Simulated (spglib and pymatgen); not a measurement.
TmNiGe$_{2}$ in Cmcm

Space group Cmcm (No. 63); a = 4.0266 Å, b = 16.6547 Å, c = 4.1717 Å, α = 90.00°, β = 90.00°, γ = 90.00°

```csv
atom,site,symmetry,x,y,z
Tm,4c,m2m,0.0000,0.1079,0.7500
Ni,4c,m2m,0.0000,0.6772,0.2500
Ge,4c,m2m,0.0000,0.5405,0.2500
Ge,4c,m2m,0.0000,0.2531,0.2500
```

**Question.** Expand the sites to the full conventional cell.

**Answer.** 16 atoms, in fractional coordinates:

```tsv
atom	x	y	z
Tm	0.0000	0.1079	0.7500
Tm	0.0000	0.8921	0.2500
Tm	0.5000	0.3921	0.2500
Tm	0.5000	0.6079	0.7500
Ni	0.0000	0.3228	0.7500
Ni	0.0000	0.6772	0.2500
Ni	0.5000	0.1772	0.2500
Ni	0.5000	0.8228	0.7500
Ge	0.0000	0.4595	0.7500
Ge	0.0000	0.5405	0.2500
Ge	0.5000	0.0405	0.2500
Ge	0.5000	0.9595	0.7500
Ge	0.0000	0.2531	0.2500
Ge	0.0000	0.7469	0.7500
Ge	0.5000	0.2469	0.7500
Ge	0.5000	0.7531	0.2500
```

Coordinates from mp-1079976 of the Materials Project (computed, not measured). By spglib and pymatgen, symprec 0.01 Å.
